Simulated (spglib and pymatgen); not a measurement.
## TmTaO4: a form to analyse

```yaml
crystal:
  lattice:
    - [5.06012, 0.00000, 0.00000]
    - [0.00000, 5.39309, 0.00000]
    - [-0.56465, 0.00000, 5.21493]
  atoms:
    - { symbol: Tm, position: [0.00000, 0.23370, 0.75000] }
    - { symbol: Tm, position: [0.00000, 0.76630, 0.25000] }
    - { symbol: Ta, position: [0.50000, 0.30121, 0.25000] }
    - { symbol: Ta, position: [0.50000, 0.69879, 0.75000] }
    - { symbol: O, position: [0.73533, 0.43712, 0.00678] }
    - { symbol: O, position: [0.26467, 0.56288, 0.99322] }
    - { symbol: O, position: [0.26467, 0.43712, 0.49322] }
    - { symbol: O, position: [0.73533, 0.56288, 0.50678] }
    - { symbol: O, position: [0.24822, 0.92132, 0.59384] }
    - { symbol: O, position: [0.75178, 0.07868, 0.40616] }
    - { symbol: O, position: [0.75178, 0.92132, 0.90616] }
    - { symbol: O, position: [0.24822, 0.07868, 0.09384] }
```

**Question.** Compute the reciprocal basis b1, b2, b3 (a_i·b_j = 2π δ_ij).

**Answer.** rows in 1/Å:
```
1.2417  0.0000  0.1344
0.0000  1.1650  0.0000
0.0000  0.0000  1.2048
```

Zone volume 1.743 Å⁻³.

**Question.** How many irreducible k-points remain of a Γ-centred 7×6×7 mesh, with time reversal?

**Answer.** 100 of 294.

Coordinates from mp-12933 of the Materials Project (computed, not measured). (spglib and pymatgen; tolerance 0.01 Å.)
